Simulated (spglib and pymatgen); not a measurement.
## ZrCuSiAs: one structure

This cell was written in a non-standard basis with a shifted origin.

```
CELL_PARAMETERS angstrom
      2.58125    -2.50638    -0.77112
      3.06520     0.98491   -10.49889
      5.08806     0.16967    -1.07781
ATOMIC_POSITIONS crystal
  As 0.97403 0.53184 0.58461
  As 0.97403 0.17448 0.44197
  Cu 0.47403 0.35316 0.76329
  Cu 0.47403 0.35316 0.26329
  Si 0.47403 0.85316 0.76329
  Si 0.47403 0.85316 0.26329
  Zr 0.97403 0.07529 0.04116
  Zr 0.97403 0.63103 0.98542
```

Q: Determine the space group and list the independent atoms.

A: Tetragonal, point group 4/mmm, Pearson symbol tP8; the primitive cell holds 8 atoms. Sites, in one of the equivalent choices of origin:

Space group P4/nmm, origin choice 1 (No. 129); a = b = 3.680 Å, c = 9.670 Å, α = β = γ = 90.00°

```csv
atom,site,symmetry,x,y,z
Zr,2c,4mm,0.5000,0.0000,0.2221
Si,2a,-4m2,0.0000,0.0000,0.0000
Cu,2b,-4m2,0.5000,0.5000,0.5000
As,2c,4mm,0.0000,0.5000,0.3213
```

Coordinates from mp-9929 of the Materials Project (computed, not measured). Analysis: spglib and pymatgen, 0.01 Å.
